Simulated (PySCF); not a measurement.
Gas-phase reaction: SnH4 + 3 H2S2 → SnS + 5 H2S

Method: PySCF energies (xtb for GFN2) plus ideal-gas RRHO corrections (1 bar). † marks an energy on the PBE0/def2-TZVP geometry and frequencies; other levels use their own. MP2 and CCSD(T) freeze the core. All species are closed-shell singlets. Sn: scalar-relativistic def2 core potential, no spin-orbit coupling. No R ln 2 is added for the mirror-image form of H2S2. MP2 isn't extrapolated to the basis-set limit; its ΔH°(298 K) is -269.3 kJ in def2-SVP and -221.2 kJ in def2-TZVPP. CCSD(T) isn't extrapolated to the basis-set limit; its ΔH°(298 K) is -267.8 kJ in def2-SVP and -207.3 kJ in def2-TZVPP. The harmonic model lacks anharmonicity and excited electronic states, which grow with temperature; levels with a mode under 35 cm⁻¹ are left out. Internal rotation in H2S2 is treated as a harmonic vibration of one conformer, which makes the entropy rough. Warning, large T1 diagnostic: SnS (CCSD(T)/def2-TZVPP†).

| level | ΔE electronic, kJ | ΔH°(298 K), kJ | ΔS°(298 K), J/K | ΔG°(1000 K), kJ |
|---|---|---|---|---|
| CCSD(T)/def2-TZVPP† | -209 | -207 | 290 | -491 |
| GFN2-xTB | -129 | -125 | 281 | -397 |
| HF/def2-TZVP† | -208 | -207 | 290 | -490 |
| MP2/def2-TZVPP† | -223 | -221 | 290 | -505 |
| PBE/def2-TZVP† | -174 | -172 | 290 | -456 |
| PBE0/def2-QZVP† | -169 | -168 | 290 | -451 |
| r2SCAN/def2-TZVP† | -172 | -170 | 290 | -453 |
| ωB97M-V/def2-TZVP† | -163 | -161 | 290 | -444 |
| ωB97X-V/def2-TZVP† | -151 | -149 | 290 | -432 |
ΔH° is lowest at MP2/def2-TZVPP† and highest at GFN2-xTB. No reference value is set beside these.
